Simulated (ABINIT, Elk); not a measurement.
An Elk input for a self-consistent single point of ScAu₂ (P1, 3 atoms in the cell) (DFT, LDA (PW92), all-electron FP-LAPW, Elk's shipped species files, APW+lo basis with extra local orbitals):

```
tasks
  0

tforce
  .true.

rgkmax
  7.5

gmaxvr
  18.0

lmaxapw
  10

lmaxo
  8

nxlo
  2

lorbcnd
  .true.

lradstp
  2

nrmtscf
  2.0

lmaxi
  4

swidth
  0.00367493

maxscl
  100

avec
   -3.3487742168    3.3487742168    8.2930725466
    3.3487742168   -3.3487742168    8.2930725466
    3.3487742168    3.3487742168   -8.2930725466

sppath
  './'

atoms
  2
  'Sc.in'
  1
  0.0028260000  0.0043370000  0.0055050000    0.0 0.0 0.0
  'Au.in'
  2
  0.6575800000  0.6612130000  -0.0009030000    0.0 0.0 0.0
  0.3395930000  0.3344500000  -0.0046020000    0.0 0.0 0.0

ngridk
  6 6 7
```

### Question
Give the ABINIT input for the same structure, mesh, smearing and functional.

### Answer
This is the input that was run; spellings and numerical settings could be chosen otherwise.

```
# ScAu2, JTH v2.0 LDA PAW
pp_dirpath "./"
pseudos "Sc.LDA_PW-JTH.xml, Au.LDA_PW-JTH.xml"
acell 9.5500591502 9.5500591502 9.5500591502
rprim
        -0.3506548142    0.3506548142    0.8683791813
         0.3506548142   -0.3506548142    0.8683791813
         0.3506548142    0.3506548142   -0.8683791813
natom 3
ntypat 2
znucl 21 79
typat 1 2 2
xcart
         0.0234949999    0.0133750042    0.0137499143
         3.3579163704    3.3335841770    2.6512621208
         3.3161404121    3.3505859037   -2.6650203282
ecut 816 eV
pawecutdg 1633 eV
pawxcdev 0
ixc 7
occopt 3
tsmear 0.1 eV
nband 23
kptopt 1
ngkpt 6 6 7
nshiftk 1
shiftk 0 0 0
nstep 80
tolvrs 1.0e-11
prtwf 0
prtden 0
prtvol 1
enunit 2
```

Basis, cutoffs, solver keys and any potentials are the target program's own. This input uses DFT, LDA (PW92), plane waves, PAW (JTH v2.0 LDA PAW). LDA parametrisations can differ slightly between programs.

The starting cell comes from a database of computed structures (which also holds hypothetical and non-ambient phases and stackings), without a prior relaxation at this level. Its atoms were displaced at random from the sites of space group no. 139.
